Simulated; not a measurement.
# ScBe, from a guessed structure to a relaxed one, part 2 of 2

Starting from a made-up structure for ScBe, the aim is the relaxed cell, its shortest contacts and, where a second run follows, its electronic structure.

DFT, PBE, plane-wave PAW, default files, scalar-relativistic, no spin, cell and ions relaxed at zero pressure (the session's first sound run).

So far: Set-up; Relaxation of the guess.

**3. Bands of the relaxed cell**

With the geometry fixed, one more self-consistent run, with a narrower smearing and the mesh shown in its input, gives the bands, and its pressure, and its forces where symmetry allows any, show how far the geometry depends on these settings.

This step: DFT, PBE, plane-wave PAW, default files, scalar-relativistic, no spin, bands and density of states at the relaxed cell.

input.yaml reads:

```yaml
crystal:
  lattice:
    - [4.483586044, 0.0, 0.0]
    - [0.0, 3.1790460821, 0.0]
    - [0.0, 0.0, 4.4836900852]
  atoms:
    - { symbol: Sc, position: [0.25, 0.0, 0.7499762946] }
    - { symbol: Sc, position: [0.75, 0.0, 0.2500237054] }
    - { symbol: Be, position: [0.25, 0.5, 0.2499494232] }
    - { symbol: Be, position: [0.75, 0.5, 0.7500505768] }
kpoints:
  mp_grid: { grid: [8, 10, 8] }
  band_path:
    path:
      - [[0.0, 0.0, 0.0], [0.0, 0.0, -0.5], [-0.5, 0.0, -0.5], [0.0, 0.0, 0.0], [0.0, -0.5, 0.0], [0.0, -0.5, -0.5], [-0.5, -0.5, -0.5], [0.0, -0.5, 0.0]]
      - [[0.0, 0.0, -0.5], [0.0, -0.5, -0.5]]
      - [[-0.5, 0.0, -0.5], [-0.5, -0.5, -0.5]]
    npoints: 8
scf:
  occupations: { method: fermi_dirac, width: 0.03 }
  n_extra_bands: 8
hamiltonian:
  xc: pbe
  pseudopotentials: { kind: paw }
output:
  forces: true
  stress: true
  write_bands: true
  dos: { projected: true }
  write_density: true
  write_potential: true
  elf: true
  volumetric_format: npy
```

Started as:

```
dft run input.yaml --threads 4 --pin off --max-ram 8192MiB --backend cpu --events-out ev --progress --plain --runs-dir out
```

Numbers of over 12 decimals in the logs are rounded to 6 here.

Output:

```text
[...]
Crystal: 4 atoms, lattice volume = 63.908 Å³
Basis set: ecut = 420 eV, 1243 PW (Γ), exchange–correlation on 60×48×60 points (8 copies of the dense FFT grid, shifted against one another)
Bands: 21, of which v1, the nominal top of the filled ones, is band 13 counted from 1 (12 counted from 0)
Symmetry: 8 space group operations
[...]
k-points: 150 of 640
[...]
SCF iter   1: F=—  HF=-4457.297272 eV  |F-HF|=—  |Δ(HF+E_count)|=         —  Δρ=2.28e-3  dr2=5.96e-3  ethr=1.77e-3  ⟨swp⟩=4.9  Hψ=13342  notcnv=0  defer=2
[...]
SCF iter   6: F=-4457.294340 eV  HF=-4457.294340 eV  |F-HF|=9.00e-10  |Δ(HF+E_count)|=   3.97e-9  Δρ=1.75e-6  dr2=1.69e-9  ethr=9.20e-11  ⟨swp⟩=6.9  Hψ=16000  notcnv=0
SCF 1 converged in 6 iterations: F = -4457.294340 eV  dr2 = 1.69e-9
[...]
NSCF: frozen V_eff on 75 k-points
SCF converged after 6 iterations
Free energy (F): -4457.294340 eV
[...]
Internal energy: -4457.282338 eV  (E = F + TS)
E sigma→0 (E₀):  -4457.288339 eV
Entropy (-TS):   -0.012002 eV (-3.001 meV/atom)
Fermi energy:    8.822361 eV
[...]
--- Forces (eV/Å), atoms counted from 1 ---
  atom   1  Sc    -0.00000000    -0.00000000     0.00011475
  atom   2  Sc     0.00000000     0.00000000    -0.00011475
  atom   3  Be     0.00000000    -0.00000000     0.00012530
  atom   4  Be    -0.00000000     0.00000000    -0.00012530
  max |Σ_I F_I| component: 0.00e0 eV/Å
--- Stress (GPa, compression-positive) ---
        0.081767       0.000000      -0.000000
        0.000000      -0.084820       0.000000
       -0.000000       0.000000       0.077964
  P = ⅓ Tr σ = 0.0250 GPa (0.250 kbar)
--- Band table (eV; the first three rows and the last of 150) ---
  k-point 0: bands = [... 9 lower, 5.9431, 8.3675, 8.3678, 8.8492, 8.8516, 9.1448, 11.2958, 11.2958, ... 4 higher]
  k-point 1: bands = [... 9 lower, 5.8756, 7.9228, 8.3881, 8.8336, 8.8726, 9.5895, 11.2378, 11.3354, ... 4 higher]
  k-point 2: bands = [... 9 lower, 5.4830, 7.6611, 8.4449, 8.7830, 8.9068, 10.0417, 11.1169, 11.3022, ... 4 higher]
  k-point 149: bands = [... 9 lower, 5.9326, 8.3490, 8.3490, 8.3613, 8.3613, 9.1306, 9.1306, 11.3114, ... 4 higher]
```

It took 4.4 s on 4 threads of Arm Neoverse V1, shared host; peak memory 0.46 GiB; 16 s of CPU time.

Numbers from this step:

| Item | Value |
| --- | --- |
| free energy | -4457.2943 eV |
| energy at zero smearing | -4457.2883 eV |
| smearing term TS | 0.01200 eV |
| Fermi energy | 8.822 eV |
| pressure | 0.02497 GPa |

From bands.tsv, the bands that come nearest the Fermi level along the path, at its corners, in eV from the Fermi level:

```tsv
point	band 10	band 11	band 12	band 13	band 14	band 15	band 16	band 17
Γ	-2.88	-0.45	-0.45	0.03	0.03	0.32	2.47	2.47
X	-4.92	-0.38	-0.38	-0.20	-0.20	1.52	1.52	2.25
M	-3.51	-3.26	-3.26	0.74	0.74	1.45	1.45	1.48
Γ	-2.88	-0.45	-0.45	0.03	0.03	0.32	2.47	2.47
Z	-3.28	-1.86	-1.85	-1.85	0.73	1.48	1.48	2.93
R	-2.85	-1.84	-1.84	-0.50	-0.50	1.84	1.84	2.37
A	-2.89	-0.47	-0.47	-0.46	-0.46	0.31	0.31	2.49
Z	-3.28	-1.86	-1.85	-1.85	0.73	1.48	1.48	2.93
X	-4.92	-0.38	-0.38	-0.20	-0.20	1.52	1.52	2.25
R	-2.85	-1.84	-1.84	-0.50	-0.50	1.84	1.84	2.37
M	-3.51	-3.26	-3.26	0.74	0.74	1.45	1.45	1.48
A	-2.89	-0.47	-0.47	-0.46	-0.46	0.31	0.31	2.49
```

Counts of states for the cell as run, both spins, by energy window (eV from the Fermi level): Near the top, bands beyond those computed are missing, so counts there can be too low.

```
from  to  total
  -8  -7   0.00
  -7  -6   0.15
  -6  -5   0.51
  -5  -4   0.84
  -4  -3   1.61
  -3  -2   1.40
  -2  -1   2.68
  -1   0   2.84
   0   1   2.12
   1   2   4.29
   2   3   5.10
   3   4   2.40
```

A further 16.0 states lie below the table's range.

Valence density in the bc plane at fractional x = 0.250, with atoms of Sc and Be within 0.2 Å of it. It is the smooth field of the valence electrons, not physical close to the nuclei.

Values in e/Å³, 19 rows by 16 columns, each cell a mean:
```
0.7 0.6 0.4 0.3 0.2 0.2 0.2 0.2 0.2 0.2 0.2 0.2 0.2 0.3 0.4 0.6
2.4 2.1 1.4 0.7 0.3 0.2 0.1 0.1 0.1 0.1 0.1 0.2 0.3 0.7 1.4 2.1
5.2 4.7 3.3 1.6 0.6 0.2 0.1 0.1 0.1 0.1 0.1 0.2 0.6 1.6 3.3 4.7
7.1 6.7 5.1 2.6 0.9 0.3 0.2 0.1 0.1 0.1 0.2 0.3 0.9 2.6 5.1 6.7
7.4 7.2 5.7 3.0 1.1 0.3 0.2 0.1 0.1 0.1 0.2 0.3 1.1 3.0 5.7 7.2
6.7 6.2 4.6 2.3 0.8 0.3 0.1 0.1 0.1 0.1 0.1 0.3 0.8 2.3 4.6 6.2
4.3 3.8 2.5 1.2 0.5 0.2 0.1 0.1 0.1 0.1 0.1 0.2 0.5 1.2 2.5 3.8
1.7 1.5 0.9 0.5 0.3 0.2 0.1 0.1 0.1 0.1 0.1 0.2 0.3 0.5 0.9 1.5
0.5 0.4 0.3 0.2 0.2 0.2 0.2 0.2 0.2 0.2 0.2 0.2 0.2 0.2 0.3 0.4
0.2 0.2 0.2 0.2 0.2 0.2 0.2 0.2 0.2 0.2 0.2 0.2 0.2 0.2 0.2 0.2
0.1 0.2 0.2 0.2 0.2 0.2 0.2 0.2 0.2 0.2 0.2 0.2 0.2 0.2 0.2 0.2
0.2 0.2 0.2 0.2 0.2 0.2 0.2 0.2 0.2 0.2 0.2 0.2 0.2 0.2 0.2 0.2
0.2 0.2 0.2 0.2 0.2 0.2 0.2 0.2 0.1 0.2 0.2 0.2 0.2 0.2 0.2 0.2
0.2 0.2 0.2 0.2 0.2 0.2 0.2 0.1 0.1 0.1 0.2 0.2 0.2 0.2 0.2 0.2
0.2 0.2 0.2 0.2 0.2 0.2 0.2 0.1 0.1 0.1 0.2 0.2 0.2 0.2 0.2 0.2
0.2 0.2 0.2 0.2 0.2 0.2 0.2 0.2 0.2 0.2 0.2 0.2 0.2 0.2 0.2 0.2
0.2 0.2 0.2 0.2 0.2 0.2 0.2 0.2 0.2 0.2 0.2 0.2 0.2 0.2 0.2 0.2
0.2 0.2 0.2 0.2 0.2 0.2 0.2 0.2 0.2 0.2 0.2 0.2 0.2 0.2 0.2 0.2
0.2 0.2 0.2 0.2 0.2 0.2 0.2 0.2 0.2 0.2 0.2 0.2 0.2 0.2 0.2 0.2
```
Columns run along b (3.2 Å), rows up along c (4.5 Å). Atoms in or near the plane, at fractional coordinates: Sc at (0.00, 0.75), Be at (0.50, 0.25).

ELF in the bc plane at fractional x = 0.250, with atoms of Sc and Be within 0.2 Å of it. It is the smooth field of the valence electrons, not physical close to the nuclei.

Values, 19 rows by 16 columns, each cell a mean:
```
0.37 0.32 0.22 0.13 0.11 0.20 0.37 0.52 0.57 0.52 0.37 0.20 0.11 0.13 0.22 0.32
0.70 0.68 0.58 0.36 0.15 0.10 0.19 0.34 0.42 0.34 0.19 0.10 0.15 0.36 0.58 0.68
0.62 0.68 0.73 0.65 0.33 0.09 0.10 0.19 0.27 0.19 0.10 0.09 0.33 0.65 0.73 0.68
0.23 0.40 0.67 0.74 0.50 0.14 0.07 0.12 0.17 0.12 0.07 0.14 0.50 0.74 0.67 0.40
0.05 0.24 0.61 0.75 0.55 0.16 0.06 0.10 0.14 0.10 0.06 0.16 0.55 0.75 0.61 0.24
0.36 0.51 0.71 0.73 0.45 0.12 0.07 0.13 0.20 0.13 0.07 0.12 0.45 0.73 0.71 0.51
0.70 0.72 0.72 0.57 0.26 0.09 0.12 0.24 0.32 0.24 0.12 0.09 0.26 0.57 0.72 0.72
0.61 0.58 0.46 0.26 0.12 0.12 0.24 0.41 0.48 0.41 0.24 0.12 0.12 0.26 0.46 0.58
0.24 0.21 0.15 0.11 0.14 0.26 0.44 0.57 0.61 0.57 0.44 0.26 0.14 0.11 0.15 0.21
0.13 0.13 0.16 0.23 0.35 0.48 0.58 0.63 0.65 0.63 0.58 0.48 0.35 0.23 0.16 0.13
0.34 0.36 0.42 0.50 0.56 0.59 0.57 0.53 0.51 0.53 0.57 0.59 0.56 0.50 0.42 0.36
0.61 0.62 0.64 0.66 0.63 0.54 0.38 0.25 0.21 0.25 0.38 0.54 0.63 0.66 0.64 0.62
0.74 0.74 0.74 0.71 0.63 0.40 0.15 0.04 0.03 0.04 0.15 0.40 0.63 0.71 0.74 0.74
0.77 0.77 0.77 0.73 0.61 0.30 0.05 0.00 0.00 0.00 0.05 0.30 0.61 0.73 0.77 0.77
0.77 0.77 0.76 0.73 0.61 0.32 0.06 0.01 0.00 0.01 0.06 0.32 0.61 0.73 0.76 0.77
0.70 0.71 0.71 0.70 0.63 0.45 0.21 0.09 0.06 0.09 0.21 0.45 0.63 0.70 0.71 0.71
0.53 0.54 0.58 0.61 0.62 0.57 0.45 0.35 0.31 0.35 0.45 0.57 0.62 0.61 0.58 0.54
0.25 0.27 0.32 0.41 0.50 0.57 0.59 0.58 0.58 0.58 0.59 0.57 0.50 0.41 0.32 0.27
0.10 0.10 0.12 0.17 0.28 0.43 0.56 0.63 0.65 0.63 0.56 0.43 0.28 0.17 0.12 0.10
```
Columns run along b (3.2 Å), rows up along c (4.5 Å). Atoms in or near the plane, at fractional coordinates: Sc at (0.00, 0.75), Be at (0.50, 0.25).

Electrostatic potential energy in the bc plane at fractional x = 0.250, with atoms of Sc and Be within 0.2 Å of it. With pseudopotentials it is smooth inside the atoms' cores, unlike the true potential.

Ten even steps from '_' (-53 eV) to '@' (12 eV):
```
####%%%%@@@@@@@@@@@@@@@@@@%%%%##
++++**##%%@@@@@@@@@@@@@@%%##**++
::--==**##%%@@@@@@@@@@%%##**==--
____::++**%%@@@@@@@@@@%%**++::__
______--**##%%@@@@@@%%##**--____
______--**##%%@@@@@@%%##**--____
____..==**%%@@@@@@@@@@%%**==..__
__..--++##%%@@@@@@@@@@%%##++--..
====++##%%%%@@@@@@@@@@%%%%##++==
****##%%%%@@@@@@@@@@@@@@%%%%##**
%%%%%%%%@@@@@@@@@@@@@@@@@@%%%%%%
@@@@@@@@@@@@@@@@@@@@@@@@@@@@@@@@
@@@@@@@@@@@@@@%%%%%%@@@@@@@@@@@@
@@@@@@@@@@%%%%##**##%%%%@@@@@@@@
@@@@@@@@@@%%**======**%%@@@@@@@@
@@@@@@@@%%##==--::--==##%%@@@@@@
@@@@@@@@%%**==::__::==**%%@@@@@@
@@@@@@@@%%**==::..::==**%%@@@@@@
@@@@@@@@%%##++------++##%%@@@@@@
@@@@@@@@@@%%##**++**##%%@@@@@@@@
@@@@@@@@@@@@%%%%%%%%%%@@@@@@@@@@
@@@@@@@@@@@@@@@@@@@@@@@@@@@@@@@@
%%%%%%@@@@@@@@@@@@@@@@@@@@@@%%%%
```
Columns run along b (3.2 Å; values clipped at the 3rd and 97th percentile), rows up along c (4.5 Å). Atoms in or near the plane, at fractional coordinates: Sc at (0.00, 0.75), Be at (0.50, 0.25).

**4. What came out**

```json
{"space group, relaxed": "Pm-3m", "conventional cell": "a = 3.173, b = 3.173, c = 3.173 Å; α = 90.0°, β = 90.0°, γ = 90.0°", "volume per atom": "15.98 Å³ (guess 15.51)"}
```

**Reading.** ScBe relaxes to Pm-3m with a = 3.173, b = 3.173 and c = 3.173 Å. The guessed volume was 3 % too small. The symmetry rose from Pmma to Pm-3m, so the distortion of the structure type doesn't survive with these elements. Bands cross the Fermi level, so it is a metal or semimetal at this level. On the 8×10×8 mesh with the narrower smearing (relaxed on 6×9×6) the forces vanish, as symmetry may demand, and the largest stress component is 0.085 GPa, against the relaxation's thresholds of 0.015 eV/Å and 0.05 GPa. The cutoff wasn't tested. No dispersion term is used, so weakly bound directions may come out too long. Nothing here tests whether the compound is stable against decomposition.

[Logs are printed without paths, hosts, clocks, repeated set-up lines and the standing remarks that a program may print on its own settings, such as how far it seeks lower states.]

[Hosts, paths, dates, database ids (printed as entryN), source tags and the programs' standing remarks are cut or masked in the printed files.]
